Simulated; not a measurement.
C2H6Ge, SMILES `[CH3][Ge][CH3]` (excited triplet) (charge 0, multiplicity 3). This triplet is an excited state, 1.16 eV above the relaxed singlet at the level frozen-core CCSD(T)/cc-pVDZ // B3LYP-D3(BJ)/def2-TZVP.

Computed with LDA/cc-pVTZ // B3LYP-D3(BJ)/def2-TZVP.

Input for the program:
```yaml
crystal:
  periodic: [false, false, false]
  atoms:
    - { symbol: C, position_ang: [1.707505, -0.039666, -0.134683] }
    - { symbol: Ge, position_ang: [0.079894, -0.21393, 1.01978] }
    - { symbol: C, position_ang: [-1.706378, 0.037286, 0.148924] }
    - { symbol: H, position_ang: [2.597076, -0.208335, 0.468751] }
    - { symbol: H, position_ang: [1.663007, -0.783998, -0.930052] }
    - { symbol: H, position_ang: [1.741747, 0.964571, -0.55761] }
    - { symbol: H, position_ang: [-1.82441, -0.702033, -0.643622] }
    - { symbol: H, position_ang: [-2.491084, -0.099228, 0.890219] }
    - { symbol: H, position_ang: [-1.767356, 1.045336, -0.261709] }
basis:
  gaussian: { orbitals: cc-pVTZ }
hamiltonian:
  xc: lda
magnetization:
  spin_polarized: true
  initial_magnetization: 2
```

Output:

```
Functional definition: SPW92
1045 factors; their error is unknown
mean field evaluation 1: about -58565.3053 eV, gradient 6.3e1 eV
mean field evaluation 2: about -58530.5585 eV, gradient 9.2e1 eV
mean field evaluation 4: about -58582.4963 eV, gradient 5.7e0 eV
mean field evaluation 8: about -58582.6932 eV, gradient 4.9e-2 eV
mean field evaluation 16: about -58582.6775 eV, gradient 2.6e-5 eV
mean field -58582.67750635 eV, -2152.8736895934 hartree, gradient 2.6e-5 eV, S^2 2.001229; 0 other end points of the search recorded, 0 dependent functions left out
reference -58582.67754051 eV, -2152.8736908486 hartree; 26, 24 occupied and 161, 163 virtual orbitals, 1045 factors
Total energy: -58582.67754051 eV, -2152.8736908486 hartree
```
